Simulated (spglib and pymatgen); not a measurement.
Input:

```xyz
12
Lattice="3.8502 0.0000 0.0000 -1.9251 3.3343 0.0000 0.0000 0.0000 15.2306" Properties=species:S:1:pos:R:3 pbc="T T T"
Er     0.0000     0.0000     0.0000
Er     0.0000     0.0000     7.6153
Er     0.0000     0.0000    11.4229
Er     0.0000     0.0000     3.8076
Ni     1.9251     1.1114    13.2641
Ni     0.0000     2.2229     1.9664
Ni     0.0000     2.2229     5.6489
Ni     1.9251     1.1114     9.5817
P      1.9251     1.1114     5.7514
P      0.0000     2.2229     9.4792
P      0.0000     2.2229    13.3666
P      1.9251     1.1114     1.8639
```

Question: Reduce this cell to its standard setting and name the space group.

Answer: Hexagonal, point group 6/mmm, Pearson symbol hP12; the primitive cell holds 12 atoms. Sites, in one of the equivalent choices of origin:

Space group P6₃/mmc (No. 194); a = 3.850 Å, b = 3.850 Å, c = 15.231 Å, α = 90.00°, β = 90.00°, γ = 120.00°

```csv
atom,site,symmetry,x,y,z
Er,2a,-3m.,0.0000,0.0000,0.0000
Er,2b,-6m2,0.0000,0.0000,0.2500
Ni,4f,3m.,0.3333,0.6667,0.1291
P,4f,3m.,0.6667,0.3333,0.1224
```

Coordinates from mp-1103423 of the Materials Project (computed, not measured). (spglib and pymatgen; tolerance 0.01 Å.)
